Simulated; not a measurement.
**KSiF3 (cubic perovskite) (Pm-3m): converging the G0W0 gap**

How do accuracy and time trade against each other in G0W0 on KSiF3 (cubic perovskite) (Pm-3m)?

Program: an electronic-structure code. Level of theory: G0W0 on LDA, plane waves, PAW. Results are calculated unless marked as measured.

## Step 1: Starting point

Symmetry: Pm-3m, No. 221, cubic system. The conventional cell has a = 4.210 Å, b = 4.210 Å, c = 4.210 Å, α = 90.00°, β = 90.00°, γ = 90.00°. Nearest to K lie 12 F at 2.98 Å and 8 Si at 3.65 Å. Nearest to Si lie 6 F at 2.11 Å and 8 K at 3.65 Å. F has 2 Si at 2.11 Å and 4 K at 2.98 Å nearest. It derives from KGeF3. Farther neighbours and most contacts between anions are not listed.

The structure was relaxed with LDA. The runs that relaxed it are not among those shown. The default PAW set here is soft_2. Its files were made with PBE.

## Step 2: 56 empty bands, screening to 48 eV

G0W0 replaces the xc potential by the self-energy, built once from these orbitals. Only a window of levels is corrected, while the sums run over the empty bands that the input names.

File input.yaml:

```yaml
crystal:
  lattice:
    - [4.2100489448, 0.0, 0.0]
    - [0.0, 4.2100489448, 0.0]
    - [0.0, 0.0, 4.2100489448]
  atoms:
    - { symbol: K, position: [0.0, 0.0, 0.0] }
    - { symbol: Si, position: [0.5, 0.5, 0.5] }
    - { symbol: F, position: [0.5, 0.5, 0.0] }
    - { symbol: F, position: [0.5, 0.0, 0.5] }
    - { symbol: F, position: [0.0, 0.5, 0.5] }
kpoints:
  mp_grid: { grid: [4, 4, 4] }
hamiltonian:
  xc: lda
scf:
  occupations: { method: fixed }
gw:
  n_empty_bands: 56
  ecut_chi: 48
  qp_bands: [v2, c2]
  qp_kpoints: band_edges
  screening: { model: contour_deformation }
```

Command:

```console
dft run input.yaml --threads 4 --pin off --max-ram 17510MiB --backend cpu --events-out ev --progress --plain --runs-dir out
```

Numbers of over 12 decimals in the logs are rounded to 6 here.

What it wrote:

```text
Engine: dft, aarch64-unknown-linux-gnu
Pseudopotentials: kind: paw
Pseudopotential: K, paw, valence charge 9, recommended cutoff 420 eV (normal), K.paw
Pseudopotential: Si, paw, valence charge 4, recommended cutoff 420 eV (normal), Si.paw
Pseudopotential: F, paw, valence charge 7, recommended cutoff 420 eV (normal), F.paw
Functional definition: SPW92
  exchange = slater_x
  correlation = pw_c
Crystal: 5 atoms, lattice volume = 74.621 Å³
Basis set: ecut = 420 eV, 1419 PW (Γ)
Bands: 22, of which v1, the nominal top of the filled ones, is band 17 counted from 1 (16 counted from 0)
Symmetry: 48 space group operations
Space group: Pm-3m (ITA 221), of the structure as read, at distance tolerance 4.2e-5 Å
k-points: 10 of 64
Non-local potential: K, projectors of the file, l = 0: 3, l = 1: 2, l = 2: 2
Non-local potential: Si, projectors of the file, l = 0: 2, l = 1: 2, l = 2: 2
Non-local potential: F, projectors of the file, l = 0: 2, l = 1: 2, l = 2: 1
PAW form: soft (Blöchl's): semilocal exchange-correlation on the pseudo side does not see the compensation charge
PAW frozen core: K, regenerated for the run's functional, and the local potential with it (the file was generated under x = pbe(κ = 0.804, μ = 0.219515), c = pbe(β = 0.066725))
PAW frozen core: Si, regenerated for the run's functional, and the local potential with it (the file was generated under x = pbe(κ = 0.804, μ = 0.219515), c = pbe(β = 0.066725))
PAW frozen core: F, regenerated for the run's functional, and the local potential with it (the file was generated under x = pbe(κ = 0.804, μ = 0.219515), c = pbe(β = 0.066725))
PAW one-centre angular grid: K, 110 points (default); XC on 64 Gauss nodes
PAW one-centre angular grid: Si, 110 points (default); XC on 64 Gauss nodes
PAW one-centre angular grid: F, 110 points (default); XC on 64 Gauss nodes
Initial density: superposition of atomic densities (neutral atoms: chi_scale 0, normalization atom), corrected by the library's trained network
Initial wavefunctions: pseudopotential atomic-orbital guess
Functional: x = slater, c = lda
SCF iter   1: F=—  HF=-4488.913861 eV  |F-HF|=—  |Δ(HF+E_count)|=         —  Δρ=1.55e-2  dr2=1.25e-1  ethr=1.77e-3  ⟨swp⟩=4.9  Hψ=989  notcnv=0  defer=25
preconditioner: auto → Resta (q_TF=auto, 2.393 Å⁻¹)  ε∞=4.0  [insulator: Δε(μ)=0.131 eV  Ē_g=12.632 eV  n_scr=18 (ndim 8)  ℏωp=21.9 eV  f_vac=0.038  ε∞_Penn≈4.0]
SCF iter   2: F=—  HF=-4488.881151 eV  |F-HF|=—  |Δ(HF+E_count)|=   3.27e-2  Δρ=5.26e-3  dr2=7.64e-3  ethr=3.69e-4  ⟨swp⟩=2.0  Hψ=445  notcnv=0  defer=27
SCF iter   3: F=—  HF=-4488.879349 eV  |F-HF|=—  |Δ(HF+E_count)|=   1.80e-3  Δρ=2.19e-3  dr2=2.21e-3  ethr=2.25e-5  ⟨swp⟩=2.1  Hψ=336  notcnv=0  defer=27
SCF iter   4: F=—  HF=-4488.878858 eV  |F-HF|=—  |Δ(HF+E_count)|=   4.91e-4  Δρ=4.33e-4  dr2=1.46e-4  ethr=6.51e-6  ⟨swp⟩=1.9  Hψ=226  notcnv=0  defer=27
SCF iter   5: F=—  HF=-4488.878842 eV  |F-HF|=—  |Δ(HF+E_count)|=   1.61e-5  Δρ=5.01e-5  dr2=3.94e-6  ethr=4.30e-7  ⟨swp⟩=2.1  Hψ=380  notcnv=0  defer=10
SCF iter   6: F=-4488.878842 eV  HF=-4488.878842 eV  |F-HF|=2.53e-8  |Δ(HF+E_count)|=   7.31e-8  Δρ=1.02e-5  dr2=9.71e-8  ethr=2.94e-10  ⟨swp⟩=6.8  Hψ=1058  notcnv=0
SCF 1 converged in 6 iterations: F = -4488.878842 eV  dr2 = 9.71e-8
  greatest PAW one-centre occupation: 0.985 electrons in one spin orbital (limit 2), on the K atom at site 0 (counted from 0), in its partial waves of l = 0
NSCF: frozen V_eff on 10 k-points
G₀W₀ screening: q 1/10
[... further progress lines ...]
SCF converged after 6 iterations
Free energy (F): -4488.878842 eV
Harris-Foulkes:  -4488.878842 eV  (|F-HF|=2.53e-8)
Internal energy: -4488.878842 eV  (E = F + TS)
E sigma→0 (E₀):  -4488.878842 eV
Fermi energy:    7.703279 eV
--- Per-component energies (eV) ---
  E_band       = -206.418928
  E_kinetic    = 906.701394
  E_local      = -2313.926720  (includes V_loc(G=0)·N_el)
  E_nonlocal   = 269.953350
  E_hartree    = 838.093890
  E_xc         = -422.279557
  E_vxc        = -513.965355  (∫ρ·V_xc dr)
  E_paw        = -1788.418110  (= ΣΔE_a)
  E_vpaw       = -231.378650  (= ΣTr[D̂ρ^β])
  E_aug_tail   = 0.005971  (compensation charges beyond the density's cutoff)
  E_ewald      = -1979.690646
  E_core_change = 0.681586  (= ΣΔE_core)
  E_smearing   = -0.000000  (= −TS)
  E_closure    = 0.000000  (closes the sum)
  Σ components = -4488.878842   (vs F -4488.878842, Δ=0.00e0)
--- Band table (eV; the first three rows and the last of 10) ---
  k-point 0: bands = [... 13 lower, 0.5760, 0.5760, 0.5760, 1.4311, 9.4500, 10.7533, 10.7533, 12.3658, ... 1 higher]
  k-point 1: bands = [... 13 lower, 0.3787, 0.5088, 0.5088, 2.9495, 9.5993, 11.0805, 11.1753, 11.7444, ... 1 higher]
  k-point 2: bands = [... 13 lower, 0.2910, 0.4579, 0.4579, 4.3225, 8.7193, 11.5352, 11.5352, 11.6409, ... 1 higher]
  k-point 9: bands = [... 13 lower, 0.9682, 0.9682, 0.9682, 7.7033, 7.9735, 7.9735, 7.9735, 13.3800, ... 1 higher]
--- G₀W₀: contour deformation, 8 samples at zero and on the imaginary axis and 2 off it, 64 q-points, 56 empty bands' worth ---
  eigenvalues of the whole cell's RPA ε∞ on this k-mesh (on a slab, of 1 + 4πα/V) = 160.2035, 160.2035, 160.2035; static W/v taken at q = 0 is 0.006242
  bands read: the sum over 73 bands ends inside a degenerate multiplet in 4 slots, whose members it reads at an even weight; the widest, k=0: bands 73 to 75 (counted from 1) at 1/3 each
  gw.qp_kpoints: band_edges: 5 of 10 stored k-points solved, in 2 passes; an edge of the gap read off the rows below is read off those points alone
    valence top: of the k-points left out ik 7 came nearest to being solved in a further pass, in band 17 (counted from 1, as in the quasiparticle table): it holds the edge there only if its correction is more favourable than any solved in that band by at least 2.203 eV; those differ by 0.371 eV
    conduction bottom: of the k-points left out ik 7 came nearest to being solved in a further pass, in band 18 (counted from 1, as in the quasiparticle table): it holds the edge there only if its correction is more favourable than any solved in that band by at least 0.579 eV; those differ by 0.033 eV
  `?` marks the rows in doubt; gw_qp.tsv's column doubts and the gw_qp event give each row's grounds
    ik  band        ε_KS         Σx   Σc(E_QP)       V_xc       Z   E_QP_lin       E_QP  E_QP is
     0    16      0.5760   -31.0918     6.8224   -23.5063  0.6408    -0.2810    -0.1870  root ?
     0    17      1.4311   -18.9704     3.6352   -15.3178  0.6507     1.4134     1.4136  root
     0    18      9.4500    -4.8119    -4.3229    -9.9377  0.7362    10.3635    10.2528  root ?
     0    19     10.7533    -4.4648    -3.9462   -10.2055  0.7363    12.2361    12.5478  root ?
     2    16      0.4579   -30.7689     6.8667   -23.1142  0.6381    -0.4337    -0.3300  root ?
     2    17      4.3225   -22.9770     3.2183   -19.6938  0.6443     4.2572     4.2576  root
     2    18      8.7193   -10.8338    -3.8886   -15.5560  0.7009     9.6767     9.5529  root ?
     2    19     11.5352   -10.8853    -4.4792   -16.9955  0.6425    12.7793    13.1662  root ?
     5    16      0.9538   -31.5826     6.8656   -23.9014  0.6445     0.0246     0.1383  root ?
     5    17      6.0823   -23.4255     2.5176   -20.9950  0.6773     6.1689     6.1695  root
     5    18      8.8136    -9.7957    -4.2299   -14.8589  0.6905     9.7731     9.6469  root ?
     5    19      8.8136    -9.7957    -4.2299   -14.8589  0.6905     9.7731     9.6469  root ?
     8    16      0.9614   -31.6070     6.8681   -23.9227  0.6447     0.0310     0.1451  root ?
     8    17      6.4926   -21.8655     1.9065   -20.1555  0.6811     6.6865     6.6891  root
     8    18      8.3667    -8.8790    -4.1836   -13.8982  0.6991     9.3266     9.2023  root ?
     8    19      8.3667    -8.8790    -4.1836   -13.8982  0.6991     9.3266     9.2023  root ?
     9    16      0.9682   -31.6331     6.8693   -23.9476  0.6449     0.0382     0.1519  root ?
     9    17      7.7033   -23.7152     1.7518   -22.2695  0.6841     8.0043     8.0093  root
     9    18      7.9735    -8.1053    -4.1507   -13.0873  0.7054     8.9246     8.8047  root ?
     9    19      7.9735    -8.1053    -4.1507   -13.0873  0.7054     8.9246     8.8047  root ?
```

Run time: 4.1 s. Hardware: 4 threads of Arm Neoverse V2, shared host; peak memory 0.33 GiB; 13 s of CPU time.

Reading the cycles: dr2 is the Hartree energy of the density residual (eV), the measure of convergence; HF is the Harris–Foulkes estimate of the energy, which meets the free energy F at convergence.

Numbers from this step:

```
bands summed                                 : 73
RPA ε∞ on this mesh (eigenvalues)            : 160.2, 160.2, 160.2
plane waves in the screening matrix          : 57
q-points in the mesh                         : 64
G0W0 gap on the mesh                         : 0.7954 eV
k of the valence top                         : -0.5, -0.5, -0.5
k of the conduction bottom                   : -0.5, -0.5, -0.5
starting gap on the mesh                     : 0.2702 eV
Z at the valence top                         : 0.6841
Z at the conduction bottom                   : 0.7054
least direct G0W0 gap on the computed points : 0.7954 eV
```

The gap on the mesh goes from 0.27 eV to 0.80 eV, a correction of +0.53 eV. The program marks an edge row as in doubt. Between the two edge states, bare exchange in place of the xc potential would open the gap by 6.43 eV, and correlation takes back 5.90 eV.

## Step 3: 222 empty bands, screening to 120 eV

Bands and screening cutoff are moved together, since each hides the error of the other.

input.yaml, as its differences from that of step 2:

```diff
@@ -18,4 +18,4 @@
 gw:
-  n_empty_bands: 56
-  ecut_chi: 48
+  n_empty_bands: 222
+  ecut_chi: 120.0
   qp_bands: [v2, c2]
```

What it wrote:

```text
[...]
Crystal: 5 atoms, lattice volume = 74.621 Å³
Basis set: ecut = 420 eV, 1419 PW (Γ)
Bands: 22, of which v1, the nominal top of the filled ones, is band 17 counted from 1 (16 counted from 0)
Symmetry: 48 space group operations
[...]
k-points: 10 of 64
[...]
SCF iter   1: F=—  HF=-4488.913861 eV  |F-HF|=—  |Δ(HF+E_count)|=         —  Δρ=1.55e-2  dr2=1.25e-1  ethr=1.77e-3  ⟨swp⟩=4.9  Hψ=989  notcnv=0  defer=25
[...]
SCF iter   6: F=-4488.878842 eV  HF=-4488.878842 eV  |F-HF|=2.53e-8  |Δ(HF+E_count)|=   7.31e-8  Δρ=1.02e-5  dr2=9.71e-8  ethr=2.94e-10  ⟨swp⟩=6.8  Hψ=1058  notcnv=0
SCF 1 converged in 6 iterations: F = -4488.878842 eV  dr2 = 9.71e-8
[...]
NSCF: frozen V_eff on 10 k-points
G₀W₀ screening: q 1/10
[... further progress lines ...]
SCF converged after 6 iterations
Free energy (F): -4488.878842 eV
[...]
Internal energy: -4488.878842 eV  (E = F + TS)
E sigma→0 (E₀):  -4488.878842 eV
Fermi energy:    7.703279 eV
[...]
--- Band table (eV; the first three rows and the last of 10) ---
  k-point 0: bands = [... 13 lower, 0.5760, 0.5760, 0.5760, 1.4311, 9.4500, 10.7533, 10.7533, 12.3658, ... 1 higher]
  k-point 1: bands = [... 13 lower, 0.3787, 0.5088, 0.5088, 2.9495, 9.5993, 11.0805, 11.1753, 11.7444, ... 1 higher]
  k-point 2: bands = [... 13 lower, 0.2910, 0.4579, 0.4579, 4.3225, 8.7193, 11.5352, 11.5352, 11.6409, ... 1 higher]
  k-point 9: bands = [... 13 lower, 0.9682, 0.9682, 0.9682, 7.7033, 7.9735, 7.9735, 7.9735, 13.3800, ... 1 higher]
[...]
0    16      0.5760   -31.0918     6.8946   -23.5063  0.6329    -0.1822    -0.1148  root
     0    17      1.4311   -18.9704     3.3826   -15.3178  0.6420     1.1588     1.1611  root
     0    18      9.4500    -4.8119    -4.4558    -9.9377  0.7343    10.1819    10.1200  root
     0    19     10.7533    -4.4648    -4.0710   -10.2055  0.7344    11.9954    12.4231  root ?
     2    16      0.4579   -30.7689     6.9426   -23.1142  0.6315    -0.3291    -0.2542  root
     2    17      4.3225   -22.9770     3.0352   -19.6938  0.6385     4.0678     4.0745  root
     2    18      8.7193   -10.8338    -4.0143   -15.5560  0.6954     9.4984     9.4271  root
     2    19     11.5352   -10.8853    -4.5911   -16.9955  0.6339    12.5308    13.0543  root ?
     5    16      0.9538   -31.5826     6.9593   -23.9014  0.6361     0.1563     0.2320  root
     5    17      6.0823   -23.4255     2.3178   -20.9950  0.6684     5.9687     5.9697  root
[...]
9    16      0.9682   -31.6331     6.9626   -23.9476  0.6364     0.1697     0.2453  root
     9    17      7.7033   -23.7152     1.5284   -22.2695  0.6730     7.7855     7.7860  root
     9    18      7.9735    -8.1053    -4.3608   -13.0873  0.7019     8.6424     8.5947  root
     9    19      7.9735    -8.1053    -4.3608   -13.0873  0.7019     8.6424     8.5947  root
```

Run time: 22 s. Hardware: 4 threads; peak memory 0.66 GiB; 80 s of CPU time.

Numbers from this step:

* bands summed: 239
* RPA ε∞ on this mesh (eigenvalues): 158.6, 158.6, 158.6
* plane waves in the screening matrix: 251
* q-points in the mesh: 64
* G0W0 gap on the mesh: 0.8087 eV
* k of the valence top: -0.5, -0.5, -0.5
* k of the conduction bottom: -0.5, -0.5, -0.5
* starting gap on the mesh: 0.2702 eV
* Z at the valence top: 0.6730
* Z at the conduction bottom: 0.7019
* least direct G0W0 gap on the computed points: 0.8087 eV

Against the run with 4×4×4 mesh, 56 empty bands, screening to 48 eV, the gap moves by +0.013 eV.

## Step 4: Convergence and cost

Times are wall times on 4 threads of Arm Neoverse V2, shared host, good to a factor of about two.

```csv
mesh,files,frequency,bands summed,cutoff (eV),start (eV),G0W0 (eV),time,host memory (GiB)
4×4×4,default PAW,contour deformation,73,48,0.270,0.795,4.1 s,0.33
4×4×4,default PAW,contour deformation,239,120,0.270,0.809,22 s,0.66
```

The parts of the quasiparticle energy at the two band edges (eV; QP = start + Σx + Σc − Vxc):

```csv
run,edge,start,Σx,Σc,Vxc,Z,QP
73 bands,valence top,7.70,-23.72,1.75,-22.27,0.68,8.01
73 bands,conduction bottom,7.97,-8.11,-4.15,-13.09,0.71,8.80
239 bands,valence top,7.70,-23.72,1.53,-22.27,0.67,7.79
239 bands,conduction bottom,7.97,-8.11,-4.36,-13.09,0.70,8.59
```

## Step 5: Outcome

```yaml
73_bands_48_ev: 0.795 eV
239_bands_120_ev: 0.809 eV
mesh_and_start: 4×4×4, LDA
```

**Reading.** From 73 to 239 bands the gap moves by +0.01 eV while the time grows 5.4-fold. Σc changes by −0.22 eV at the valence top and −0.21 eV at the conduction bottom, so the levels themselves move more than the gap between them. The 4×4×4 mesh is coarse for this cell (its supercell is 17 Å along the shortest edge). The RPA ε∞ on it, from the LDA start, is 158.58; such meshes misread the long-range screening, most where the gap is narrow. This is the ideal cubic cell; many perovskites, halides above all, are cubic only on average, and local tilts or off-centring can widen the gap. On this mesh the RPA ε∞ passes 90, more than nearly any semiconductor shows; a coarse mesh does this where one point with a narrow direct gap carries much weight. The screening is then too strong, and the G0W0 gap should not be taken as the material's.

[Paths, hosts, dates, memory and timing lines, banners, echoed tables and standing remarks are left out of the program output.]

[Logs are printed without paths, hosts, clocks, repeated set-up lines and the standing remarks that a program may print on its own settings, such as how far it seeks lower states.]

[Runs of the session that timed out or met a known fault of the program may be left out.]

[Cells called generated may have been cut or substituted from an entry of the Crystallography Open Database or the Materials Project.]

[Hosts, paths, dates, database ids (printed as entryN), source tags and the programs' standing remarks are cut or masked in the printed files.]
